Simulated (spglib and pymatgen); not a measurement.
Space group Fm-3m (No. 225); a = b = c = 10.321 Å, α = β = γ = 90.00°

```csv
atom,site,symmetry,x,y,z
K,8c,-43m,0.2500,0.2500,0.2500
Li,4b,m-3m,0.5000,0.5000,0.5000
Tm,4a,m-3m,0.0000,0.0000,0.0000
Cl,24e,4m.m,0.0000,0.0000,0.2510
```

Problem. List all atoms of the conventional cell.

Solution. 40 atoms, in fractional coordinates:

```
atom       x       y       z
----  ------  ------  ------
K     0.2500  0.2500  0.2500
K     0.2500  0.2500  0.7500
K     0.2500  0.7500  0.2500
K     0.2500  0.7500  0.7500
K     0.7500  0.2500  0.2500
K     0.7500  0.2500  0.7500
K     0.7500  0.7500  0.2500
K     0.7500  0.7500  0.7500
Li    0.0000  0.0000  0.5000
Li    0.0000  0.5000  0.0000
Li    0.5000  0.0000  0.0000
Li    0.5000  0.5000  0.5000
Tm    0.0000  0.0000  0.0000
Tm    0.0000  0.5000  0.5000
Tm    0.5000  0.0000  0.5000
Tm    0.5000  0.5000  0.0000
Cl    0.0000  0.0000  0.2510
Cl    0.0000  0.0000  0.7490
Cl    0.0000  0.2490  0.5000
Cl    0.0000  0.2510  0.0000
Cl    0.0000  0.5000  0.2490
Cl    0.0000  0.5000  0.7510
Cl    0.0000  0.7490  0.0000
Cl    0.0000  0.7510  0.5000
Cl    0.2490  0.0000  0.5000
Cl    0.2490  0.5000  0.0000
Cl    0.2510  0.0000  0.0000
Cl    0.2510  0.5000  0.5000
Cl    0.5000  0.0000  0.2490
Cl    0.5000  0.0000  0.7510
Cl    0.5000  0.2490  0.0000
Cl    0.5000  0.2510  0.5000
Cl    0.5000  0.5000  0.2510
Cl    0.5000  0.5000  0.7490
Cl    0.5000  0.7490  0.5000
Cl    0.5000  0.7510  0.0000
Cl    0.7490  0.0000  0.0000
Cl    0.7490  0.5000  0.5000
Cl    0.7510  0.0000  0.5000
Cl    0.7510  0.5000  0.0000
```

Structure: Materials Project mp-1111657, relaxed with DFT. Analysis: spglib and pymatgen, 0.01 Å.
